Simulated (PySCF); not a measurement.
W(O)(S)(Cl)(SH) (ClHOS₂W), SMILES [Cl][W](=[O])([SH])=[S], multiplicity 1.

The structure is a stationary point at B3LYP-D3(BJ)/def2-SVP. The spin state was assumed, not searched. The structure was generated by enumeration; whether it is a known compound was not checked. The def2 effective core potentials stand for the cores of W; spin–orbit coupling is left out. Other conformers were not sampled.

Calculation: PySCF with TDA-ωB97X/def2-SVPD.

Vertical excitations. Gas-phase values at a fixed geometry.

Estimate the UV-visible absorptions. (An estimate is asked for; the answer gives what the named calculation found.)


```
state  energy (eV)  λ (nm)      f                                                                    main pairs
-----  -----------  ------  -----  ----------------------------------------------------------------------------
S1            3.22     385  0.000                                          HOMO→LUMO+1 67 %, HOMO−1→LUMO+1 14 %
S2            3.58     347  0.002                            HOMO→LUMO 47 %, HOMO−1→LUMO 23 %, HOMO→LUMO+1 22 %
S3            3.81     325  0.040                            HOMO−1→LUMO 57 %, HOMO→LUMO 22 %, HOMO−2→LUMO 10 %
S4            4.38     283  0.040                                            HOMO−1→LUMO+1 55 %, HOMO→LUMO 12 %
S5            4.72     263  0.003     HOMO−2→LUMO 39 %, HOMO−2→LUMO+1 22 %, HOMO−3→LUMO 14 %, HOMO−1→LUMO+2 8 %
S6            4.84     256  0.001                                                              HOMO→LUMO+2 83 %
S7            4.89     254  0.025  HOMO−2→LUMO+1 33 %, HOMO−3→LUMO+1 19 %, HOMO−2→LUMO 18 %, HOMO−1→LUMO+2 13 %
S8            5.12     242  0.033                        HOMO−1→LUMO+2 53 %, HOMO−4→LUMO 13 %, HOMO−2→LUMO 12 %
S9            5.29     234  0.001                                        HOMO−3→LUMO+1 50 %, HOMO−2→LUMO+1 18 %
S10           5.34     232  0.026     HOMO−3→LUMO 31 %, HOMO→LUMO+3 28 %, HOMO−1→LUMO+3 16 %, HOMO−4→LUMO+1 6 %
T1            2.89     428      0                                              HOMO→LUMO+1 67 %, HOMO→LUMO 22 %
T2            2.93     423      0                                                            HOMO−1→LUMO+1 70 %
T3            3.25     382      0                            HOMO→LUMO 49 %, HOMO−1→LUMO 31 %, HOMO→LUMO+1 13 %
T4            3.30     376      0                            HOMO−1→LUMO 61 %, HOMO→LUMO 17 %, HOMO→LUMO+1 12 %
```
Triplets are in the Tamm–Dancoff approximation.
